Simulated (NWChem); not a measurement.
Molecule: CH$_{3}$BO$_{3}$; SMILES O=CB(O)O

```xyz
8

O      0.1386    -1.8817     0.0000
C     -0.6386    -0.9485     0.0000
B     -0.0271     0.5408     0.0000
O      1.3202     0.6222     0.0000
O     -0.8376     1.6195     0.0000
H     -1.7427    -1.1432     0.0000
H      1.6749    -0.2819     0.0000
H     -0.3481     2.4508     0.0000
```
Atoms are numbered in this order, from 1.

Computed with NWChem. Pople sets run with spherical d functions. Structure relaxed at the PBE0/def2-SVP level. Vzz is the largest principal value of the second derivative of the potential at the nucleus (NWChem prints the opposite sign); η is the asymmetry. Non-relativistic.

```
level                   Vzz O1 (a.u.)  η O1  Vzz B3 (a.u.)  η B3  Vzz O4 (a.u.)  η O4  Vzz O5 (a.u.)  η O5
----------------------  -------------  ----  -------------  ----  -------------  ----  -------------  ----
CAM-B3LYP/def2-SVP             -2.064  0.63          0.325  0.24          1.176  0.16          1.294  0.13
CAM-B3LYP/6-31G*               -2.020  0.58          0.313  0.25          1.135  0.21          1.257  0.18
Hartree-Fock/def2-TZVP              ?     ?              ?     ?          1.221  0.20          1.344  0.16
Hartree-Fock/6-31G*            -2.163  0.59          0.363  0.20          1.219  0.29          1.339  0.24
```

Fill in the missing entries.


- Hartree-Fock/def2-TZVP, Vzz O1 (a.u.): -2.225
- Hartree-Fock/def2-TZVP, η O1: 0.69
- Hartree-Fock/def2-TZVP, Vzz B3 (a.u.): 0.395
- Hartree-Fock/def2-TZVP, η B3: 0.14
